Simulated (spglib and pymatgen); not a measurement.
Simulated powder pattern, Cu Kα, λ = 1.54184 Å (kinematic, ideal powder, no thermal factors, no anomalous dispersion; the 14 strongest lines at most, above 1 %, up to 2θ = 90°):

```
2θ (°)  I/Imax (%)
------  ----------
22.60           82
24.01           44
25.63           57
33.21           32
39.68           91
43.24          100
46.15           16
46.92           62
47.84           19
60.13           28
67.52           20
72.01           15
74.47           38
81.26           16
```

Which structure gives this pattern?
A) Nb3Al2Mo3, R32, hexagonal axes (No. 155), a = b = 7.2210 Å, c = 8.7899 Å, α = β = 90.00°, γ = 120.00°
B) NbMoS4, Pm (No. 6), a = 5.7031 Å, b = 3.2861 Å, c = 6.5376 Å, α = γ = 90.00°, β = 107.12°
C) TaBe4Mo, P-3m1 (No. 164), a = b = 4.5355 Å, c = 7.3825 Å, α = β = 90.00°, γ = 120.00°
D) Be4NbMo, P-3m1 (No. 164), a = b = 4.5429 Å, c = 7.4119 Å, α = β = 90.00°, γ = 120.00°

D, Be4NbMo, P-3m1 (No. 164), a = b = 4.5429 Å, c = 7.4119 Å, α = β = 90.00°, γ = 120.00°

Other candidates: TaBe4Mo, DFT-relaxed, Materials Project mp-1217980; NbMoS4, DFT-relaxed, Materials Project mp-1220404; Nb3Al2Mo3, DFT-relaxed, Materials Project mp-1220636.

The structure is the DFT-relaxed one (GGA, GGA+U or r2SCAN) of Materials Project entry mp-1227348. Analysis: spglib and pymatgen, 0.01 Å.
